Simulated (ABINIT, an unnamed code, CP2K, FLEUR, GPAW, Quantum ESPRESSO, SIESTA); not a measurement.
**One structure in several programs: NaH (Fm-3m, 2 atoms in the cell)**

Self-consistent single point.

```yaml
crystal:
  lattice:
    - [0.00000, 2.44000, 2.44000]
    - [2.44000, 0.00000, 2.44000]
    - [2.44000, 2.44000, 0.00000]
  atoms:
    - { symbol: Na, position: [0.00000, 0.00000, 0.00000] }
    - { symbol: H, position: [0.50000, 0.50000, 0.50000] }
```

All programs got the same cell, k-point mesh and kind of occupations (in the unnamed code's words: kpoints.mp_grid.grid = 6 6 6; scf.occupations.method = fermi_dirac; scf.occupations.width = 0.05 eV); potentials, basis and cutoffs are each program's usual ones.

```csv
code,model,pressure (GPa),gap on the mesh (eV),k-points,cutoff
SIESTA,"GGA PBE, numerical atomic orbitals TZP, PseudoDojo PBE standard norm-conserving potentials (rewritten from UPF to PSML)",-0.67,3.800,132,grid 300 Ry
CP2K,"PBE, GPW, DZVP-MOLOPT-SR-GTH basis, GTH-PBE potentials (GTH_POTENTIALS)",-1.35,3.414,112,grid 950 Ry
FLEUR,"PBE, all-electron FLAPW (FLEUR), scalar-relativistic valence",–,3.758,16,Kmax 4.6 1/bohr
unnamed code,"PBE, default PAW files",-0.72,3.757,16,default
GPAW,"PBE, GPAW PAW datasets PBE (gpaw-data 1.0.1)",-0.65,3.764,16,850 eV
Quantum ESPRESSO,"PBE, GBRV 1.5 ultrasoft (PBE) pseudopotentials",-0.56,3.757,16,40 Ry
ABINIT,"PBE, norm-conserving pseudopotentials (PseudoDojo nc-sr-05 PBE standard)",-0.62,3.761,16,88 Ry
```

A dash marks a value that a program does not give, or that is left out as unsure.

Gaps are read on the mesh.

The spread over the programs that give each value: pressure within 0.79 GPa; gap on the mesh within 0.386 eV.

The starting cell has typed, rounded lattice constants, without a prior relaxation at this level.

Q: Why do the programs differ, and what cannot be compared?

A: Differences of this kind can come from the potentials, where these differ, and from what each basis and cutoff leave unconverged. The valence holds different numbers of electrons (SIESTA 10, CP2K 10, FLEUR 10, the unnamed code 10, GPAW 8, Quantum ESPRESSO 10, ABINIT 10). The zero of total energies and Fermi levels follows the potentials and each program's conventions, so they are not compared here. SIESTA and CP2K use small atom-centred bases, whose incompleteness enters pressures, forces and empty levels differently from a plane-wave cutoff. FLEUR treats all electrons, but the usual bases taken here (sphere radii, linearisation, local orbitals, empty states) were not tested for convergence, so the values are no reference for the others. The unnamed code's pressure is given at a fixed set of plane waves, as the other plane-wave codes print theirs; with its correction for the finite basis it is -0.65 GPa. The programs reduce the same mesh by symmetry to different extents, which changes the work and not the result. In the gap, CP2K (by 0.345) lies more than 0.12 eV from the median of the plane-wave programs.

Left out of this page: Elk (failed or unconverged).

Keys are those of the unnamed code.
